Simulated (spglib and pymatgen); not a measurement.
```cif
data_Al42Au18Ce6
_chemical_formula_sum 'Ce6 Al42 Au18'
_space_group_name_H-M_alt 'R-3c :H'
_space_group_IT_number 167
_space_group_name_Hall '-R 3 2"c'
_cell_length_a 8.16909
_cell_length_b 8.16909
_cell_length_c 21.19263
_cell_angle_alpha 90.000
_cell_angle_beta 90.000
_cell_angle_gamma 120.000
loop_
_atom_site_label
_atom_site_type_symbol
_atom_site_symmetry_multiplicity
_atom_site_Wyckoff_symbol
_atom_site_fract_x
_atom_site_fract_y
_atom_site_fract_z
_atom_site_occupancy
Ce1 Ce 6 b 0.00000 0.00000 0.00000 1
Al1 Al 36 f 0.01105 0.20540 0.13636 1
Al2 Al 6 a 0.00000 0.00000 0.25000 1
Au1 Au 18 e 0.32030 0.32030 0.75000 1
```

Problem. Do the factor-group analysis of the Γ-point phonons.

Solution. Point group -3m, 22 atoms in the primitive cell, 66 modes. Γ = 4A1g + 6A2g + 10Eg + 5A1u + 7A2u + 12Eu. Acoustic: A2u + Eu. IR active: 6A2u + 11Eu. Raman active: 4A1g + 10Eg. Silent: 6A2g + 5A1u. (Labels as in phonopy's character tables, standard setting.)

Structure: Materials Project mp-11031, relaxed with DFT. By spglib and pymatgen, symprec 0.01 Å.
